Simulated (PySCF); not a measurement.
Computed shifts of a molecule C₃H₃BrF₂, PySCF with PBE/pcSseg-1, GIAO, gas phase, atoms alike by connectivity averaged where their shifts nearly agree, in ppm (number of nuclei): ¹³C: 157.3 (1), 152.5 (1), 18.1 (1). ¹⁹F: -142.9 (1), -153.8 (1). ¹H: 2.43 (3). References: ¹³C against TMS (σ = 182.0 ppm); ¹⁹F against CFCl3 (σ = 133.6 ppm); ¹H against TMS (σ = 31.49 ppm), references at their B3LYP-D3(BJ)/def2-TZVP geometries, non-relativistic (without spin–orbit terms, shifts of atoms bonded to Cl or Br come out too high). Geometry: B3LYP-D3(BJ)/def2-SVP. One conformer was computed; it need not be the lowest.

**Question.** Which structure fits?
A. F[C@@H]1[C@H](F)[C@H]1Br
B. F[C@H]1C[C@]1(F)Br
C. C/C(F)=C(\F)Br
D. FC1(F)C[C@@H]1Br

**Answer.** C, C/C(F)=C(\F)Br
